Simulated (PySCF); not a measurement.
Gas-phase reaction: 2 SnH4 + 3 F2 = 2 SnHF3 + 3 H2

Method: PySCF energies plus ideal-gas RRHO corrections (1 bar). † marks an energy on the PBE0/def2-TZVP geometry and frequencies. MP2 freezes the core. All species are closed-shell singlets. B3LYP is the form with VWN-RPA correlation. Sn: scalar-relativistic def2 core potential, no spin-orbit coupling. SnHF3: computed as isolated molecules; such fragments, hydroxides, amides, oligomers or adducts are transient or little studied in the gas. MP2 isn't extrapolated to the basis-set limit.

PBE0/def2-QZVP† gives ΔH°(298 K) = -1852 kJ.

What do M06-2X/def2-TZVP†, B3LYP/def2-TZVP†, MP2/def2-SVP† give?

M06-2X/def2-TZVP†: -2007 kJ; B3LYP/def2-TZVP†: -1845 kJ; MP2/def2-SVP†: -1890 kJ. For scale, ΔH°(298 K) is -1852 kJ at this level, -1856 kJ at ωB97M-V/def2-TZVP†, and runs from -2007 to -1313 kJ over the 18 levels computed.
